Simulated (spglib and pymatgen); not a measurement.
Space group P6₃/mmc (No. 194); a = b = 8.4823 Å, c = 21.4341 Å, α = β = 90.00°, γ = 120.00°

| atom | site | symmetry | x | y | z |
|---|---|---|---|---|---|
| Cs | 4f | 3m. | 0.3333 | 0.6667 | 0.0679 |
| Cs | 2b | -6m2 | 0.0000 | 0.0000 | 0.2500 |
| Er | 4f | 3m. | 0.6667 | 0.3333 | 0.1559 |
| I | 12k | .m. | 0.3295 | 0.1648 | 0.0852 |
| I | 6h | mm2 | 0.5050 | 0.0100 | 0.2500 |

The cell is strained by +2 % along [110]; perpendicular directions and fractional coordinates are kept.

Question: Which space group has the crystal after this change?

Answer: Orthorhombic, point group mmm (order 8, from 24), Pearson symbol oS56. (No energy is implied.) Sites in one of the equivalent settings:

Space group Cmcm (No. 63); a = 8.6519 Å, b = 14.6917 Å, c = 21.4341 Å, α = β = γ = 90.00°

```
atom  site  symmetry       x       y       z
----  ----  --------  ------  ------  ------
Cs      8f       m..  0.0000  0.6667  0.0679
Cs      4c       m2m  0.0000  0.0000  0.2500
Er      8f       m..  0.0000  0.3333  0.1559
I      16h         1  0.2529  0.4176  0.0852
I       8f       m..  0.0000  0.1648  0.0852
I       8g       ..m  0.2425  0.2525  0.2500
I       4c       m2m  0.0000  0.4950  0.2500
```

Structure: Materials Project mp-1194135, relaxed with DFT. By spglib and pymatgen, symprec 0.01 Å.
